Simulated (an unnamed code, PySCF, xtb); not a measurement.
Reaction (SMILES): C[SiH2]C[SiH2-] -> [CH2-][SiH](C)[SiH3]
Each molecule is optimised on its own at B3LYP-D3(BJ)/def2-TZVP (unnamed code), one conformer each, not searched for the lowest. Frequencies are from the unnamed code or PySCF.

Wanted: isomerisation energy (enthalpy at 298 K, with B3LYP-D3(BJ) rigid-rotor harmonic-oscillator terms), in kcal/mol. Valence correlation only, unless marked. No spin-orbit coupling. Non-relativistic. Anions need diffuse functions: aug- sets have them; def2-D sets add few; the other sets have none. CBS marks a two-point X^-3 extrapolation of the correlation energy; Hartree-Fock from the larger set. The bracket is a focal-point correction in the basis named.

```
level                                                                             program  isomerisation energy (kcal/mol)
-------------------------------------------------------------------------  --------------  -------------------------------
GFN2-xTB                                                                              xtb                             -7.2
PBE-D3(BJ)/def2-TZVPD                                                     unnamed + dftd3                              8.4
revPBE/def2-TZVPD                                                                 unnamed                              7.7
r2SCAN/def2-TZVPD                                                                 unnamed                              9.3
r2SCAN-D3(BJ)/def2-TZVPD                                                  unnamed + dftd3                              9.3
B3LYP/def2-TZVPD                                                                  unnamed                              9.8
BHLYP-D3(BJ)/def2-TZVPD                                                   unnamed + dftd3                             12.2
BHLYP/def2-TZVPD                                                                  unnamed                             11.9
MP2/cc-pV(Q+d)Z                                                                   unnamed                             11.4
SCS-MP2/cc-pV(T+d)Z                                                               unnamed                             13.2
CCSD/cc-pV(D+d)Z                                                                  unnamed                             16.6
CCSD/cc-pwCVTZ                                                                    unnamed                             14.0
CCSD(T)/6-31G                                                                     unnamed                             24.6
RI-MP2/CBS(aug-cc-pV(T+d)Z,aug-cc-pV(Q+d)Z)+[CCSD(T)-MP2]/aug-cc-pV(T+d)Z         unnamed                             11.2
CCSD(T)/CBS(aug-cc-pV(T+d)Z,aug-cc-pV(Q+d)Z)                                      unnamed                             11.1
```
